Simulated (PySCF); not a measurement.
Gas-phase reaction: 4 GeF3 + GeH3F + 2 HF → 5 GeHF3

Computed with PySCF (xtb for GFN2) and rigid-rotor harmonic-oscillator thermochemistry at 1 bar. † marks an energy on the PBE0/def2-TZVP geometry and frequencies; other levels use their own. 6-31G* has spherical d functions here. Open shells (unrestricted): GeF3 (multiplicity 2); the rest are closed-shell singlets. GFN2 has no spin-polarisation term. B3LYP is the form with VWN-RPA correlation. Ge: all electrons, no relativistic terms. GeF3, GeHF3: computed as isolated molecules; such fragments, hydroxides, amides, oligomers or adducts are transient or little studied in the gas.

```csv
level,"ΔH°(298 K), kJ"
B3LYP/def2-TZVP†,-661
GFN2-xTB,?
HF/6-31G*,-685
M06-2X/def2-TZVP†,?
PBE0/def2-QZVP†,?
r2SCAN/def2-TZVP†,-683
```

Q: Complete the blanks.

A: 
- GFN2-xTB, ΔH°(298 K), kJ: -521
- M06-2X/def2-TZVP†, ΔH°(298 K), kJ: -734
- PBE0/def2-QZVP†, ΔH°(298 K), kJ: -667
